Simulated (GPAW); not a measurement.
# Quasiparticle gap of AlSe (GaSe-type monolayer) in GPAW

Wanted: ground state, empty states, screening and self-energy for AlSe (GaSe-type monolayer).

Calculated with GPAW 26.7.0; LDA and many-body steps on it, plane waves.

Most raw output is cut from this account.

**1. Starting point**

The cell holds 4 atoms: 2 Al and 2 Se. Cell: a = 3.674 Å, b = 3.674 Å, c = 15.400 Å, α = 90.0°, β = 90.0°, γ = 120.0°. Vacuum lies along c.

The start is a generated structure, not a measured one.

**2. Relaxation**

This step: GPAW 26.7.0; DFT, LDA, plane waves, PAW.

Gaps follow bond lengths, so the structure is brought to rest first.

Contents of run.py:

```python
import json
import numpy as np
from gpaw.mpi import world
from ase import Atoms
from ase.constraints import FixSymmetry
from ase.filters import FrechetCellFilter
from ase.optimize import BFGS
from gpaw import GPAW, PW, FermiDirac

atoms = Atoms(['Al', 'Al', 'Se', 'Se'],
    cell=[[3.6741320000, 0.0000000000, 0.0000000000],
      [-1.8370660000, 3.1818916489, 0.0000000000],
      [0.0000000000, 0.0000000000, 15.4000000000]],
    scaled_positions=[[0.3333333333, 0.6666666667, 0.5785714286],
      [0.3333333333, 0.6666666667, 0.4214285714],
      [0.6666666667, 0.3333333333, 0.6419914286],
      [0.6666666667, 0.3333333333, 0.3580085714]],
    pbc=(True, True, False))
atoms.set_constraint(FixSymmetry(atoms))
atoms.calc = GPAW(mode=PW(550),
    xc='LDA',
    kpts={'size': (9, 9, 1), 'gamma': True},
    occupations=FermiDirac(0.02),
    convergence={'density': 1e-5},
    txt='relax.txt')
steps = []
opt = BFGS(FrechetCellFilter(atoms, mask=[1, 1, 0, 0, 0, 1]), logfile='bfgs.log')
opt.attach(lambda: steps.append([atoms.get_potential_energy(), atoms.cell[:], atoms.positions.copy(), atoms.get_forces()]))
converged = opt.run(fmax=0.03, steps=50)
res = {'converged': bool(converged), 'steps': steps, 'cell': atoms.cell[:], 'frac': atoms.get_scaled_positions()}

if world.rank == 0:
    with open('result.json', 'w') as f:
        json.dump(res, f, default=lambda x: x.tolist())
```

On the command line:

```bash
mpirun -n 4 gpaw python run.py
```

Wall time 68 s (4 MPI ranks of Arm Neoverse V1, shared host); peak memory 0.98 GiB.

The steps of the relaxation:

| step | energy less that of the first step (eV) | largest force (eV/Å) |
| --- | --- | --- |
| 1 | 0.0000 | 1.7000 |
| 2 | -0.1086 | 1.3639 |
| 3 | -0.2865 | 0.9545 |
| 4 | -0.3258 | 0.9033 |
| 5 | -0.3766 | 0.4613 |
| 6 | -0.3902 | 0.1368 |
| 7 | -0.3957 | 0.1131 |
| 8 | -0.3997 | 0.1882 |
| 9 | -0.4070 | 0.2851 |
| 10 | -0.4136 | 0.2463 |
| 11 | -0.4167 | 0.1003 |
| 12 | -0.4172 | 0.0127 |

The atoms that moved most (Å):

| atom | dx | dy | dz | length |
| --- | --- | --- | --- | --- |
| Se3 | 0.000 | 0.000 | 0.259 | 0.259 |
| Se4 | 0.000 | 0.000 | -0.259 | 0.259 |
| Al2 | 0.000 | 0.000 | -0.070 | 0.070 |
| Al1 | 0.000 | 0.000 | 0.070 | 0.070 |

Final coordinates:

```xyz
4
Lattice="3.6921 0.0000 0.0000 -1.8460 3.1974 0.0000 0.0000 0.0000 15.4000" Properties=species:S:1:pos:R:3
Al    0.0000    2.1316    8.9797
Al    0.0000    2.1316    6.4203
Se    1.8460    1.0658   10.1461
Se    1.8460    1.0658    5.2539
```

**3. Ground state**

The ground-state density comes first.

Contents of run.py:

```python
import json
import numpy as np
from gpaw.mpi import world
from ase import Atoms
from gpaw import GPAW, PW, FermiDirac

atoms = Atoms(['Al', 'Al', 'Se', 'Se'],
    cell=[[3.6920636453, 0.0000000000, 0.0000000000],
      [-1.8460318227, 3.1974209092, 0.0000000000],
      [0.0000000000, 0.0000000000, 15.4000000000]],
    scaled_positions=[[0.3333333333, 0.6666666667, 0.5830988611],
      [0.3333333333, 0.6666666667, 0.4169011389],
      [0.6666666667, 0.3333333333, 0.6588380282],
      [0.6666666667, 0.3333333333, 0.3411619718]],
    pbc=(True, True, False))
calc = GPAW(mode=PW(450),
    xc='LDA',
    kpts={'size': (9, 9, 1), 'gamma': True},
    occupations=FermiDirac(0.001),
    nbands=-8,
    convergence={'density': 1e-6, 'bands': -3},
    maxiter=100,
    txt='gs.txt')
atoms.calc = calc
res = {'energy': atoms.get_potential_energy()}
kpts = calc.get_ibz_k_points()
res['kpts'] = kpts
res['eigenvalues'] = [calc.get_eigenvalues(kpt=k) for k in range(len(kpts))]
res['n_electrons'] = calc.get_number_of_electrons()
calc.write('gs.gpw')

if world.rank == 0:
    with open('result.json', 'w') as f:
        json.dump(res, f, default=lambda x: x.tolist())
```

On the command line:

```bash
mpirun -n 4 gpaw python run.py
```

Wall time 6.6 s (4 MPI ranks); peak memory 0.73 GiB.

Numbers from this step:

* total energy: -19.29 eV
* gap: 1.992 eV
* k of the valence top: 0.2222, -0.1111, 0
* k of the conduction bottom: 0.3333, 0.3333, 0
* least direct gap: 2.598 eV

The gap is indirect, with the least direct gap 0.61 eV higher.

**4. Bands along the symmetry lines**

Levels along a band path, at the cheap level, show where the edges lie and whether the meshes to come will hold them.

Contents of run.py:

```python
import json
import numpy as np
from gpaw.mpi import world
from gpaw import GPAW

path = [[0.000000, 0.000000, 0.000000],
    [0.062500, 0.000000, 0.000000],
    [0.125000, 0.000000, 0.000000],
    [0.187500, 0.000000, 0.000000],
    [0.250000, 0.000000, 0.000000],
    [0.312500, 0.000000, 0.000000],
    [0.375000, 0.000000, 0.000000],
    [0.437500, 0.000000, 0.000000],
    [0.500000, 0.000000, 0.000000],
    [0.479167, 0.041667, 0.000000],
    [0.458333, 0.083333, 0.000000],
    [0.437500, 0.125000, 0.000000],
    [0.416667, 0.166667, 0.000000],
    [0.395833, 0.208333, 0.000000],
    [0.375000, 0.250000, 0.000000],
    [0.354167, 0.291667, 0.000000],
    [0.333333, 0.333333, 0.000000],
    [0.291667, 0.291667, 0.000000],
    [0.250000, 0.250000, 0.000000],
    [0.208333, 0.208333, 0.000000],
    [0.166667, 0.166667, 0.000000],
    [0.125000, 0.125000, 0.000000],
    [0.083333, 0.083333, 0.000000],
    [0.041667, 0.041667, 0.000000],
    [0.000000, 0.000000, 0.000000]]
calc = GPAW('gs.gpw').fixed_density(kpts=path,
    symmetry='off',
    nbands=19,
    convergence={'bands': 15},
    txt='bands.txt')
res = {}
kpts = calc.get_ibz_k_points()
res['kpts'] = kpts
res['eigenvalues'] = [calc.get_eigenvalues(kpt=k) for k in range(len(kpts))]
res['n_electrons'] = calc.get_number_of_electrons()

if world.rank == 0:
    with open('result.json', 'w') as f:
        json.dump(res, f, default=lambda x: x.tolist())
```

On the command line:

```bash
mpirun -n 4 gpaw python run.py
```

Wall time 10 s (4 MPI ranks); peak memory 0.8 GiB; 41 s of CPU time.

Numbers from this step:

| Item | Value |
| --- | --- |
| gap | 1.974 eV |
| k of the valence top | 0.125, 0.125, 0 |
| k of the conduction bottom | 0.5, 0, 0 |
| least direct gap | 2.632 eV |

The gap is 1.974 eV, −0.018 eV from the run before at this level.

The electronic bands at the labelled points (eV, zero at the top of the highest filled band):

| point | band 6 | band 7 | band 8 | band 9 | band 10 | band 11 | band 12 | band 13 |
| --- | --- | --- | --- | --- | --- | --- | --- | --- |
| Γ | -0.68 | -0.61 | -0.61 | -0.22 | 2.99 | 3.68 | 5.21 | 5.21 |
| halfway | -2.37 | -1.38 | -1.28 | -0.04 | 2.93 | 3.89 | 5.09 | 5.26 |
| M | -1.90 | -1.78 | -1.74 | -1.00 | 1.97 | 3.11 | 3.82 | 4.21 |
| halfway | -2.87 | -2.38 | -1.61 | -0.92 | 2.31 | 3.88 | 4.45 | 4.88 |
| K | -3.80 | -2.15 | -1.49 | -0.94 | 1.98 | 4.24 | 4.28 | 5.21 |
| halfway | -2.24 | -2.07 | -1.89 | -0.05 | 3.37 | 4.47 | 4.77 | 5.47 |
| Γ | -0.68 | -0.61 | -0.61 | -0.22 | 2.99 | 3.68 | 5.21 | 5.21 |

**5. Empty states on the mesh, 9×9×1 mesh, 305 bands**

The sums over transitions need many empty states on a uniform mesh; this step solves for them.

Contents of run.py:

```python
import json
import numpy as np
from gpaw.mpi import world
from gpaw import GPAW

calc = GPAW('gs.gpw').fixed_density(kpts={'size': (9, 9, 1), 'gamma': True},
    parallel={'domain': 1, 'band': 1},
    txt='nscf.txt')
calc.diagonalize_full_hamiltonian(nbands=305)
calc.write('full.gpw', mode='all')
res = {}
kpts = calc.get_ibz_k_points()
res['kpts'] = kpts
res['eigenvalues'] = [calc.get_eigenvalues(kpt=k) for k in range(len(kpts))]
res['n_electrons'] = calc.get_number_of_electrons()

if world.rank == 0:
    with open('result.json', 'w') as f:
        json.dump(res, f, default=lambda x: x.tolist())
```

On the command line:

```bash
mpirun -n 4 gpaw python run.py
```

Run time: 2.7 min. Hardware: 4 MPI ranks; peak memory 5.9 GiB; 11 min of CPU time.

This step gave:

* gap: 1.992 eV
* k of the valence top: 0.2222, -0.1111, 0
* k of the conduction bottom: 0.3333, 0.3333, 0
* least direct gap: 2.598 eV
* k points computed: 12
* lowest point of the top converged band, above the valence top: 77.1279 eV

On this mesh the gap is 1.992 eV.

**6. Screening and self-energy, 9×9×1 mesh, 137 bands, screening to 48 eV**

Now the one-shot GW correction: screening in the RPA, then the self-energy of the levels asked for.

This step: G0W0 on LDA, plane waves, PAW.

Contents of run.py:

```python
import json
import numpy as np
from gpaw.mpi import world
from gpaw.response.g0w0 import G0W0

gw = G0W0('full.gpw',
    filename='gw',
    kpts=[0, 2, 5, 6],
    bands=(7, 11),
    ecut=48,
    nbands=137,
    truncation='2D',
    integrate_gamma='sphere',
    q0_correction=True,
    frequencies={'type': 'nonlinear', 'domega0': 0.15, 'omega2': 15.0},
    eta=0.1,
    nblocksmax=True)
gw.calculate()
res = {mode: {k: v for k, v in r.items() if k != 'sigma_eskwn'}
       for mode, r in gw.all_results.items()}

if world.rank == 0:
    with open('result.json', 'w') as f:
        json.dump(res, f, default=lambda x: x.tolist())
```

On the command line:

```bash
mpirun -n 4 gpaw python run.py
```

Elapsed: 2.5 min, on 4 MPI ranks; peak memory 1.9 GiB; 10 min of CPU time.

This step gave:

- G0W0 gap on the mesh: 3.248 eV
- least direct G0W0 gap on the computed points: 3.955 eV
- Z at the valence top: 0.7608
- Z at the conduction bottom: 0.7753
- starting gap on the mesh: 1.992 eV
- k of the valence top: 0.2222, -0.1111, 0
- k of the conduction bottom: 0.3333, 0.3333, 0

The gap on the mesh goes from 1.99 eV to 3.25 eV, a correction of +1.26 eV.

Limits: finite bands, cutoff and mesh; no spin-orbit coupling. v1 is the top filled band, c1 the lowest empty one. The levels before and after the correction (eV, zero at the valence-band top of each column):

|  | conduction bottom | valence top |
| --- | --- | --- |
| Kohn-Sham | 1.99 | 0.00 |
| G0W0 | 3.25 | 0.00 |

|  | level | energy (eV) |
| --- | --- | --- |
| Kohn-Sham | (0.222 -0.111 0) v2 | -1.196 |
| Kohn-Sham | (0.222 -0.111 0) v1 | 0.000 |
| Kohn-Sham | (0.222 -0.111 0) c1 | 3.954 |
| Kohn-Sham | (0.222 -0.111 0) c2 | 4.415 |
| Kohn-Sham | (0.333 0.333 0) v2 | -1.483 |
| Kohn-Sham | (0.333 0.333 0) v1 | -0.934 |
| Kohn-Sham | (0.333 0.333 0) c1 | 1.992 |
| Kohn-Sham | (0.333 0.333 0) c2 | 4.251 |
| G0W0 | (0.222 -0.111 0) v2 | -1.093 |
| G0W0 | (0.222 -0.111 0) v1 | 0.000 |
| G0W0 | (0.222 -0.111 0) c1 | 5.396 |
| G0W0 | (0.222 -0.111 0) c2 | 6.158 |
| G0W0 | (0.333 0.333 0) v2 | -1.508 |
| G0W0 | (0.333 0.333 0) v1 | -0.992 |
| G0W0 | (0.333 0.333 0) c1 | 3.248 |
| G0W0 | (0.333 0.333 0) c2 | 5.691 |

**7. Where the time went**

Times are wall times on 4 MPI ranks of Arm Neoverse V1, shared host, good to a factor of about two.

| step | time | share | memory (GiB) |
| --- | --- | --- | --- |
| relaxation | 68 s | 17 % | 0.98 |
| ground state | 6.6 s | 2 % | 0.73 |
| bands along the symmetry lines | 10 s | 3 % | 0.8 |
| empty states on the mesh | 2.7 min | 40 % | 5.9 |
| screening and self-energy | 2.5 min | 38 % | 1.9 |

**8. Results**

```
LDA gap              : 1.97 eV, indirect
G0W0 gap on the mesh : 3.25 eV
GW settings          : 9×9×1 mesh, 137 bands, screening to 48 eV, full frequency, Hilbert transform
known limits         : not at the basis limit; no spin-orbit coupling
```

What this shows: G0W0 moves the gap on the mesh from 1.99 eV to 3.25 eV (+1.26 eV), with Z of 0.76 and 0.78 at the edges. Bands and cutoff are finite, so the gap is not at the basis limit. The miss can reach some tenths of an eV and take either sign; the mesh is an error of its own. These stock PAW sets were not made for GW; the filled d or f shell of Se lies in the frozen core, which bears on start and correction. The many-body steps are scalar-relativistic: spin-orbit coupling is not in them.

[Paths, hosts, dates, memory and timing lines, banners, echoed tables and standing remarks are left out of the program output.]

[Logs are printed without paths, hosts, clocks, repeated set-up lines and the standing remarks that a program may print on its own settings, such as how far it seeks lower states.]

[Runs of the session that timed out or met a known fault of the program may be left out.]

[Hosts, paths, dates, database ids (printed as entryN), source tags and the programs' standing remarks are cut or masked in the printed files.]
